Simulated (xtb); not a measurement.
C₂H₄AlFO₂, SMILES CC([O][AlH][F])=O. All values are semi-empirical tight-binding results from xtb (GFN2-xTB unless named), good for trends rather than for accurate numbers. Geometry optimised at GFN2-xTB. One conformer was computed; it need not be the lowest.

For metal compounds this method's bond lengths and energies can be far off.

The orbital gap comes out as 4.59 eV and the zero-point energy comes out as 37.1 kcal/mol. The G − E(el) at 298.15 K (modified RRHO) is 16.2 kcal/mol.
